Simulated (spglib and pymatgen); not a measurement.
```cif
data_Bi10K12Zn2
_chemical_formula_sum 'K12 Zn2 Bi10'
_space_group_name_H-M_alt 'Pmmn :1'
_space_group_IT_number 59
_space_group_name_Hall 'P 2 2ab -1ab'
_cell_length_a 5.54326
_cell_length_b 15.38009
_cell_length_c 11.59744
_cell_angle_alpha 90.000
_cell_angle_beta 90.000
_cell_angle_gamma 90.000
loop_
_space_group_symop_operation_xyz
  'x, y, z'
  '-x, -y, z'
  'x+1/2, -y+1/2, -z'
  '-x+1/2, y+1/2, -z'
  '-x+1/2, -y+1/2, -z'
  'x+1/2, y+1/2, -z'
  '-x, y, z'
  'x, -y, z'
loop_
_atom_site_label
_atom_site_type_symbol
_atom_site_symmetry_multiplicity
_atom_site_Wyckoff_symbol
_atom_site_fract_x
_atom_site_fract_y
_atom_site_fract_z
_atom_site_occupancy
K1 K 4 e 0.00000 0.13170 0.06110 1
K2 K 4 e 0.00000 0.26820 0.68600 1
K3 K 2 a 0.00000 0.00000 0.39070 1
K4 K 2 a 0.00000 0.00000 0.74570 1
Zn1 Zn 2 b 0.00000 0.50000 0.03940 1
Bi1 Bi 4 e 0.00000 0.35280 0.16990 1
Bi2 Bi 4 e 0.00000 0.40130 0.41840 1
Bi3 Bi 2 b 0.50000 0.00000 0.19090 1
```

**Question.** How many optical modes are there at Γ, of which symmetry, and which show in IR and Raman spectra?

**Answer.** Point group mmm, 24 atoms in the primitive cell, 72 modes. Γ = 12Ag + 4B1g + 8B2g + 12B3g + 4Au + 12B1u + 12B2u + 8B3u. Acoustic: B1u + B2u + B3u. IR active: 11B1u + 11B2u + 7B3u. Raman active: 12Ag + 4B1g + 8B2g + 12B3g. Silent: 4Au. (Labels as in phonopy's character tables, standard setting.)

**Question.** Can this crystal be polar, piezoelectric or chiral, and how many independent tensor components has it?

**Answer.** 
* **Point group**: mmm
* **Centre of inversion**: yes
* **Chiral (Sohncke) group**: no
* **Spontaneous polarisation**: forbidden
* **Dielectric tensor**: 3 independent; non-zero ε11, ε22, ε33
* **Piezoelectric tensor**: all zero
* **Elastic tensor**: 9 independent; non-zero C11, C12, C13, C22, C23, C33, C44, C55, C66

(Cartesian frame: a along x, b in the xy plane; Voigt indices.)

The structure is the DFT-relaxed one (GGA, GGA+U or r2SCAN) of Materials Project entry mp-1190467. Analysis: spglib and pymatgen, 0.01 Å.
